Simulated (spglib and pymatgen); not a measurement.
Sr2SeS structure problem

Sr2SeS: trigonal, a = 4.3563 Å, b = 4.3563 Å, c = 21.3665 Å, α = 90.00°, β = 90.00°, γ = 120.00°.

Question: Give the spacings of the planes (3 0 -2) and (021) and the angle between them.

Answer: d(3 0 -2) = 1.249 Å, d(021) = 1.879 Å, angle between normals 61.0°; both lie in the zone [4 -3 6].

Question: Give the spacings of the planes (-1 0 2) and (-1 3 1) and the angle between them.

Answer: d(-1 0 2) = 3.557 Å, d(-1 3 1) = 1.423 Å, angle between normals 99.0°; both lie in the zone [-6 -1 -3].

Question: Give the spacings of the planes (0 2 -1) and (111) and the angle between them.

Answer: d(0 2 -1) = 1.879 Å, d(111) = 2.167 Å, angle between normals 31.9°; both lie in the zone [3 -1 -2].

The structure is the DFT-relaxed one (GGA, GGA+U or r2SCAN) of Materials Project entry mp-1218707. Analysis: spglib and pymatgen, 0.01 Å.
